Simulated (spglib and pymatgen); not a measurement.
```cif
data_K4Pd2Te4
_chemical_formula_sum 'K4 Te4 Pd2'
_space_group_name_H-M_alt 'Immm'
_space_group_IT_number 71
_space_group_name_Hall '-I 2 2'
_cell_length_a 4.09335
_cell_length_b 8.67514
_cell_length_c 10.88283
_cell_angle_alpha 90.000
_cell_angle_beta 90.000
_cell_angle_gamma 90.000
loop_
_atom_site_label
_atom_site_type_symbol
_atom_site_symmetry_multiplicity
_atom_site_Wyckoff_symbol
_atom_site_fract_x
_atom_site_fract_y
_atom_site_fract_z
_atom_site_occupancy
K1 K 4 i 0.00000 0.00000 0.28250 1
Te1 Te 4 h 0.50000 0.19839 0.00000 1
Pd1 Pd 2 a 0.00000 0.00000 0.00000 1
```

Problem. Describe the stacking of atomic layers parallel to (100) and the surface mesh of an ideal cut.

Solution. Surface mesh 8.675 Å × 10.883 Å, angle 90.0°, area 94.41 Å². The stacking repeats (up to a lateral shift) every 2.047 Å. Layers (atoms within 0.1 Å grouped), per mesh:

```
layer  height (Å)      atoms  gap to next (Å)
-----  ----------  ---------  ---------------
1            0.00  K2 Pd Te2             2.05
```

Structure: Materials Project mp-1068813, relaxed with DFT. Worked out with spglib and pymatgen to 0.01 Å.
